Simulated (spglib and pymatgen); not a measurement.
This cell was written in a non-standard basis with a shifted origin.

```xyz
32
Lattice="-6.1754 -1.9257 -8.9966 3.9611 0.4932 13.8308 -0.5971 7.7370 -4.2538" Properties=species:S:1:pos:R:3 pbc="T T T"
H     -2.8846    -0.0857    -0.6883
H     -2.3478     4.3592    -5.0301
H     -0.1204     0.8534     4.0229
H     -5.2155     3.6522    -9.7199
Na    -0.6939     4.9685    -2.8767
Na    -1.5352     6.1080     0.1586
Na    -3.7817     4.0057    -7.3750
Na    -2.0670     2.3966    -1.0779
Na    -1.5025     0.3838     1.6673
Na     1.1011     3.1791     3.4038
Na     1.4721     7.2512     4.6735
Na     1.5852     1.3467     6.1656
O     -6.0983     5.2824   -11.4722
O     -0.0463     4.4701    -0.6004
O     -4.5746     1.8154    -7.7716
O     -3.1081     3.6458    -4.9648
O     -2.8535     5.8529    -1.9345
O      2.6195     5.9602     8.6777
O     -0.7487     2.6517     1.0153
O     -0.4941     4.8588     4.0456
O     -3.8595     1.7405    -3.4782
O      0.2573     6.7641     2.5590
O     -4.8111    -1.0376    -5.1954
O     -1.1528     0.7502     4.1444
O     -1.8522     0.0175    -0.8098
O      1.8060     1.8052     8.5300
O     -2.9887     6.1960    -6.9784
O     -1.4650     2.7290    -3.2778
P      2.1336     7.1238     7.7565
P     -2.6261     2.2945    -4.1820
P     -0.9761     6.2102     3.2628
P     -5.7358     1.3808    -8.6758
```

Problem. Determine the space group and list the independent atoms.

Solution. Monoclinic, point group 2/m, Pearson symbol mP32; the primitive cell holds 32 atoms. Sites, in one of the equivalent choices of origin:

Space group P2₁/c (No. 14); a = 5.507 Å, b = 6.927 Å, c = 11.081 Å, α = 90.00°, β = 116.32°, γ = 90.00°

```tsv
atom	site	symmetry	x	y	z
Na	2a	-1	0.0000	0.0000	0.0000
Na	2c	-1	0.0000	0.0000	0.5000
Na	4e	1	0.3919	0.2357	0.3884
H	4e	1	0.0371	0.5092	0.2587
P	4e	1	0.6654	0.2539	0.1915
O	4e	1	0.3598	0.2459	0.1050
O	4e	1	0.2369	0.7539	0.1555
O	4e	1	0.7906	0.4241	0.1454
O	4e	1	0.7893	0.0576	0.1584
```

Coordinates from mp-703305 of the Materials Project (computed, not measured). Analysis: spglib and pymatgen, 0.01 Å.
